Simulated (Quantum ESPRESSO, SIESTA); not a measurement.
A SIESTA input for a self-consistent single point of NaLiICl (P1, 4 atoms in the cell) (DFT, LDA PW92, numerical atomic orbitals DZP, PseudoDojo LDA standard norm-conserving potentials (rewritten from UPF to PSML)):

```
# files in the folder: Na.psml Li.psml I.psml Cl.psml (PseudoDojo LDA standard)
SystemName  NaLiICl
SystemLabel NaLiICl

NumberOfAtoms                4
NumberOfSpecies              4
%block ChemicalSpeciesLabel
  1 11 Na
  2 3 Li
  3 53 I
  4 17 Cl
%endblock ChemicalSpeciesLabel
LatticeConstant              1.0 Bohr
%block LatticeVectors
     7.732079001    0.000000000    0.000000000
     0.000000000    7.732079001    0.000000000
     0.000000000    0.000000000   11.745290371
%endblock LatticeVectors
AtomicCoordinatesFormat      ScaledCartesian
%block AtomicCoordinatesAndAtomicSpecies
     3.814551586    3.711745864    6.004121966  1
     0.013616191    0.142479020   -0.043586773  2
     3.841157670    3.706882386   -0.061134236  3
     0.062753553    0.170971731    5.845889414  4
%endblock AtomicCoordinatesAndAtomicSpecies

XC.functional                LDA
XC.authors                   PW92
PAO.BasisSize                DZP
PAO.EnergyShift              0.005 Ry
PAO.Polarization.NonPerturbative true
MeshCutoff                   350 Ry
%block kgrid.MonkhorstPack
    4   0   0  0.0
    0   4   0  0.0
    0   0   3  0.0
%endblock kgrid.MonkhorstPack
OccupationFunction           FD
ElectronicTemperature        10.0 meV

MaxSCFIterations             150
SCF.Mixer.Method             Pulay
SCF.Mixer.Weight             0.1
SCF.Mixer.History            6
SCF.DM.Tolerance             1.0E-04
Diag.ParallelOverK           true
WriteForces                  true
```

Write the same calculation as an input for Quantum ESPRESSO.

One input that does it (others would too):

```fortran
&CONTROL
    calculation = 'scf',
    prefix = 'NaLiICl',
    outdir = './out',
    pseudo_dir = './',
    tprnfor = .true.,
    tstress = .true.,
/
&SYSTEM
    ibrav = 0,
    nat = 4,
    ntyp = 4,
    ecutwfc = 40,
    ecutrho = 200,
    occupations = 'smearing',
    smearing = 'fd',
    degauss = 0.000734986,
/
&ELECTRONS
    conv_thr = 1.0d-8,
/
ATOMIC_SPECIES
Na    22.9898  na_lda_v1.5.uspp.F.UPF
Li     6.9400  li_lda_v1.4.uspp.F.UPF
I    126.9045  i_lda_v1.uspp.F.UPF
Cl    35.4500  cl_lda_v1.4.uspp.F.UPF
ATOMIC_POSITIONS {bohr}
Na    3.81455159    3.71174586    6.00412197
Li    0.01361619    0.14247902   -0.04358677
I     3.84115767    3.70688239   -0.06113424
Cl    0.06275355    0.17097173    5.84588941
K_POINTS {automatic}
4 4 3  0 0 0
CELL_PARAMETERS {angstrom}
   4.09164000     0.00000000     0.00000000
   0.00000000     4.09164000     0.00000000
   0.00000000     0.00000000     6.21534000
```

Basis settings and potentials, where a program has them, do not carry over. This input uses DFT, LDA (PZ), plane waves, GBRV 1.5 ultrasoft (LDA) pseudopotentials. LDA parametrisations can differ slightly between programs.

The starting cell comes from a database of computed structures (which also holds hypothetical and non-ambient phases and stackings), without a prior relaxation at this level. Its atoms were displaced at random from the sites of space group no. 123.
